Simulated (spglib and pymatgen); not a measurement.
CaH$_{2}$: orthorhombic, a = 5.8988 Å, b = 3.5683 Å, c = 6.7745 Å, α = 90.00°, β = 90.00°, γ = 90.00°.

### Question
Compute d for (-2 -1 3) and (-1 3 2) and their interplanar angle.

### Answer
d(-2 -1 3) = 1.602 Å, d(-1 3 2) = 1.102 Å, angle between normals 94.8°; both lie in the zone [-11 1 -7].

### Question
Compute d for (031) and (1 0 -1) and their interplanar angle.

### Answer
d(031) = 1.172 Å, d(1 0 -1) = 4.449 Å, angle between normals 96.5°; both lie in the zone [-3 1 -3].

### Question
Compute d for (031) and (212) and their interplanar angle.

### Answer
d(031) = 1.172 Å, d(212) = 1.888 Å, angle between normals 51.9°; both lie in the zone [5 2 -6].

Structure: Materials Project mp-23713, relaxed with DFT. Analysis: spglib and pymatgen, 0.01 Å.
